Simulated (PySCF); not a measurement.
Gas-phase reaction: SiI4 + SiCl4 → 2 SiI2 + 4 Cl

Computed with PySCF and rigid-rotor harmonic-oscillator thermochemistry at 1 bar. † marks an energy on the PBE0/def2-TZVP geometry and frequencies. MP2 freezes the core. Open shells (unrestricted): Cl (multiplicity 2); the rest are closed-shell singlets. Spin-orbit splitting is ignored; it lowers the true energy and changes the entropy of Cl. I: scalar-relativistic def2 core potential, no spin-orbit coupling. MP2 isn't extrapolated to the basis-set limit.

MP2/def2-TZVPP† gives ΔH°(298 K) = 1527 kJ.

**Question.** What do ωB97M-V/def2-TZVP†, r2SCAN/def2-TZVP†, M06-2X/def2-TZVP† give?

**Answer.** ωB97M-V/def2-TZVP†: 1469 kJ; r2SCAN/def2-TZVP†: 1475 kJ; M06-2X/def2-TZVP†: 1440 kJ. For scale, ΔH°(298 K) is 1527 kJ at this level, 1469 kJ at ωB97M-V/def2-TZVP†, and runs from 1116 to 1654 kJ over the 17 levels computed.
